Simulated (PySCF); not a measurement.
Gas-phase reaction: SnH4 + HCl ⇌ SnHCl + 2 H2

Energies from PySCF, thermal terms from the rigid-rotor harmonic-oscillator model, ideal gas at 1 bar. † marks an energy on the PBE0/def2-TZVP geometry and frequencies. MP2 freezes the core. All species are closed-shell singlets. B3LYP is the form with VWN-RPA correlation. Sn: scalar-relativistic def2 core potential, no spin-orbit coupling. SnHCl: computed as isolated molecules; such fragments, hydroxides, amides, oligomers or adducts are transient or little studied in the gas. MP2 isn't extrapolated to the basis-set limit.

```csv
level,"ΔH°(298 K), kJ"
B3LYP/def2-TZVP†,[?]
BLYP/def2-TZVP†,-80
MP2/def2-SVP†,-13
MP2/def2-TZVPP†,[?]
PBE/def2-TZVP†,[?]
PBE0/def2-QZVP†,-29
PBE0/def2-SVP†,-20
r2SCAN/def2-TZVP†,[?]
ωB97M-V/def2-TZVP†,-34
ωB97X-V/def2-TZVP†,-25
```

Problem. Some entries are withheld; supply them.

Solution. 
- B3LYP/def2-TZVP†, ΔH°(298 K), kJ: -59
- MP2/def2-TZVPP†, ΔH°(298 K), kJ: -38
- PBE/def2-TZVP†, ΔH°(298 K), kJ: -51
- r2SCAN/def2-TZVP†, ΔH°(298 K), kJ: -42
